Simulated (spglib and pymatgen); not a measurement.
## Sr$_{2}$Co$_{2}$O$_{5}$ structure problem

The cell below is in an arbitrary setting: basis, origin, orientation and order of atoms are not standard.

```xyz
36
Lattice="-10.0850 -12.0919 -3.9559 6.3440 14.1734 7.1305 -1.8847 2.9261 -4.1393" Properties=species:S:1:pos:R:3 pbc="T T T"
Co    -2.1467     3.4725     3.2849
Co     2.3859    10.0354     4.9825
Co    -1.4528     4.2583    -0.8864
Co    -6.5368    -1.9978    -2.1161
Co     1.0477     7.1763     0.4767
Co    -3.9948     1.1303    -1.5012
Co     0.1196     6.7539     4.1337
Co     5.1620    12.7999     6.1116
O     -3.5063     1.3823    -3.3198
O     -0.3898     8.3910     0.2312
O     -5.3726     2.4166    -1.7234
O     -0.3768     5.3981     0.0405
O     -4.4833     0.8783     0.3173
O     -3.5624     2.5217     2.6463
O     -2.5993     5.5075    -1.7818
O     -2.5425     2.8015    -0.8090
O     -5.4471    -0.5409    -2.1935
O     -5.3903    -3.2469    -1.2207
O     -8.6084    -4.7353    -5.3211
O      2.3052    10.6915     3.1826
O      0.6188     6.9958     2.3187
O    -10.2948    -8.4309    -6.1851
O     -1.3968     5.1184     3.4958
O      1.6359     8.3895     4.7716
O     -7.5998    -6.1304    -3.2336
O     -7.6128    -3.1375    -3.0430
O      3.8016    10.9861     5.6211
O     -2.6170    -0.1560    -1.2791
Sr     0.8572     4.3901     2.0724
Sr    -1.9432     1.0324     0.9740
Sr     0.2810     9.5852     2.4742
Sr    -1.9266     6.8488     1.6538
Sr    -4.1617    -1.6979     0.1629
Sr    -6.9621    -5.0556    -0.9356
Sr    -4.7270     3.4911     0.5554
Sr     3.0814    12.9428     3.5727
```

Task: Reduce this cell to its standard setting and name the space group.

Result: Orthorhombic, point group mmm, Pearson symbol oP36; the primitive cell holds 36 atoms. Sites, in one of the equivalent choices of origin:

Space group Pnma (No. 62); a = 5.3297 Å, b = 16.2348 Å, c = 5.4081 Å, α = 90.00°, β = 90.00°, γ = 90.00°

```
atom  site  symmetry       x       y       z
----  ----  --------  ------  ------  ------
Sr      8d         1  0.0007  0.6112  0.4923
Co      4c       .m.  0.4632  0.2500  0.4379
Co      4a        -1  0.0000  0.0000  0.0000
O       4c       .m.  0.1056  0.2500  0.3877
O       8d         1  0.2509  0.0030  0.2489
O       8d         1  0.0086  0.1426  0.9756
```

Coordinates from mp-645208 of the Materials Project (computed, not measured). Analysis: spglib and pymatgen, 0.01 Å.
